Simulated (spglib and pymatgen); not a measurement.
Simulated powder pattern, Fe Kα, λ = 1.93735 Å (kinematic, ideal powder, no thermal factors, no anomalous dispersion; the 14 strongest lines at most, above 1 %, up to 2θ = 90°):

| 2θ (°) | I/Imax (%) |
|---|---|
| 27.95 | 17 |
| 28.81 | 79 |
| 31.32 | 45 |
| 39.93 | 14 |
| 40.57 | 35 |
| 43.08 | 100 |
| 44.89 | 74 |
| 51.61 | 23 |
| 54.22 | 60 |
| 59.69 | 20 |
| 60.18 | 27 |
| 75.99 | 14 |
| 77.69 | 33 |
| 83.21 | 29 |

To which candidate does the pattern belong?
(A) SrCaPb6, P4/mmm (No. 123), a = b = 4.9615 Å, c = 9.9124 Å, α = β = γ = 90.00°
(B) SmPbAu, P6₃/mmc (No. 194), a = b = 4.8899 Å, c = 7.5091 Å, α = β = 90.00°, γ = 120.00°
(C) Ca2PbAu2, P4/mbm (No. 127), a = b = 8.0236 Å, c = 3.8931 Å, α = β = γ = 90.00°
(D) CePbAu, P6₃/mmc (No. 194), a = b = 4.9460 Å, c = 7.4759 Å, α = β = 90.00°, γ = 120.00°

C, Ca2PbAu2, P4/mbm (No. 127), a = b = 8.0236 Å, c = 3.8931 Å, α = β = γ = 90.00°

Other candidates: SmPbAu, DFT-relaxed, Materials Project mp-1019110; CePbAu, DFT-relaxed, Materials Project mp-1018661; SrCaPb6, DFT-relaxed, Materials Project mp-1218699.

Structure: Materials Project mp-20723, relaxed with DFT. By spglib and pymatgen, symprec 0.01 Å.
